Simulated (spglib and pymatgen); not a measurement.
Space group Immm (No. 71); a = 4.252 Å, b = 5.459 Å, c = 8.596 Å, α = β = γ = 90.00°

| atom | site | symmetry | x | y | z |
|---|---|---|---|---|---|
| Nd | 4j | mm2 | 0.0000 | 0.5000 | 0.2011 |
| Al | 2a | mmm | 0.0000 | 0.0000 | 0.0000 |
| Ni | 4h | m2m | 0.0000 | 0.2412 | 0.5000 |

Q: What layers does a cut along (100) meet, and what is the surface unit cell?

A: Surface mesh 5.459 Å × 8.596 Å, angle 90.0°, area 46.93 Å². The stacking repeats (up to a lateral shift) every 2.126 Å. Layers (atoms within 0.1 Å grouped), per mesh:

```json
[
 {"layer": "1", "height (Å)": "0.00", "atoms": "Al Nd2 Ni2", "gap to next (Å)": "2.13"}
]
```

Structure: Materials Project mp-1069330, relaxed with DFT. Worked out with spglib and pymatgen to 0.01 Å.
